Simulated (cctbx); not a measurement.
# What is wrong with this refinement?

Cell a = 4.5210 Å, b = 4.5210 Å, c = 23.9790 Å, α = 90.00°, β = 90.00°, γ = 120.00°; space group R3m (no. 160).

Simulated single-crystal data (cctbx): Mo Kα, λ = 0.71073 Å, to d = 0.75 Å, 50 % of the full sphere, strongest reflection 70000 counts, noise from counting, a 6 % proportional error and a noise floor of 2 counts (s.d.); no absorption.

An anisotropic refinement with weights 1/σ² prints:

```text
Rint 0.040, 304 unique reflections to 0.75 A
cycle     R1     wR2    GooF  max shift (A)
   1  0.2802  0.6087  13.802   0.02937
   4  0.0958  0.2219   5.030   0.00029
final R1 0.0958 wR2 0.2219 GooF 5.030  parameters 12  data/parameter 25.3
atom        x        y        z      Ueq    occ   su(xyz)  su(Uiso or U11)
Te1    0.00000  0.00000  0.27288   0.0025  1.000  0.00007  0.0008
Te2    0.66667  0.33333  0.05820   0.0030  1.000  0.00010  0.0009
K1     0.00000  0.00000  0.00182  -0.0152  1.000  0.00024  0.0012  NPD
Ni1    0.66667  0.33333  0.18836   0.0324  1.000  0.00047  0.0020
difference map: max 18.68 min -9.55 rms 1.31
Q1    0.0000  0.0000  0.0003    3   18.68  0.04 A from K1
Q2    0.0000  0.0000  0.2688    3   12.03  0.10 A from Te1
Q3    0.0000  0.0000  0.7284    3   11.46  0.08 A from Te2
Q4    0.0000  0.0000  0.5504    3    4.66  2.70 A from Ni1
Q5    0.0000  0.0000  0.4598    3    2.44  3.00 A from Ni1
Q6    0.0000  0.0000  0.6286    3    2.00  2.31 A from Te2
```

Q: Accept it or mend it, and why?

Mend it. The fault: elements exchanged: Ni1 is K and K1 is Ni. Against the right model at the same level, R1 goes from 0.0168 to 0.0958 and GooF from 0.93 to 5.03, U of K1 shrinks from 0.0061 to -0.0152 Å², U of Ni1 swells from 0.0068 to 0.0324 Å², U of Te2 shrinks from 0.0062 to 0.0030 Å², the top difference peak, 18.7 e/Å³, lies on K1 and K1 goes non-positive-definite. Ni1 has 9 electrons too many and its U swells to shed them, as expected; K1 has 9 electrons too few and its U shrinks to make up, as expected.

The compound is KNiTe2. The right model at the same level gives:

```text
Rint 0.040, 304 unique reflections to 0.75 A
cycle     R1     wR2    GooF  max shift (A)
   1  0.0171  0.0418   0.947   0.00034
   2  0.0168  0.0410   0.929   0.00000
final R1 0.0168 wR2 0.0410 GooF 0.929  parameters 12  data/parameter 25.3
atom        x        y        z      Ueq    occ   su(xyz)  su(Uiso or U11)
Te1    0.00000  0.00000  0.27248   0.0048  1.000  0.00001  0.0002
Te2    0.66667  0.33333  0.05829   0.0062  1.000  0.00002  0.0002
Ni1    0.00000  0.00000  0.00111   0.0061  1.000  0.00004  0.0002
K1     0.66667  0.33333  0.18976   0.0068  1.000  0.00006  0.0004
Flack x: -0.04(3)
Hooft y: -0.035(47)  Bijvoet pairs: 140
difference map: max 0.69 min -0.53 rms 0.15
Q1    0.0000  0.0000  0.7513    3    0.72  0.63 A from Te2
Q2    0.0000  0.0000  0.7870    3    0.69  1.49 A from Te2
Q3    0.0000  0.0000  0.6763    3    0.67  1.17 A from Te2
Q4    0.0000  0.0000  0.3245    3    0.67  1.25 A from Te1
Q5    0.0000  0.0000  0.2125    3    0.65  1.44 A from Te1
Q6    0.0000  0.0000  0.0302    3    0.62  0.70 A from Ni1
```

The model was made for the exercise: a known structure type with other elements put in, its volume estimated, not relaxed; displacement parameters are assumed.

Wall times of the underlying runs (cctbx, KNiTe2), all on 1 thread of Arm Neoverse V2, shared host:

| run | wall time |
| --- | --- |
| refinement | 0.37 s |
| refinement (altered settings) | 0.44 s |

[Middle refinement cycles are left out of these outputs.]

[Logs are printed without paths, hosts, clocks, repeated set-up lines and the standing remarks that a program may print on its own settings, such as how far it seeks lower states.]
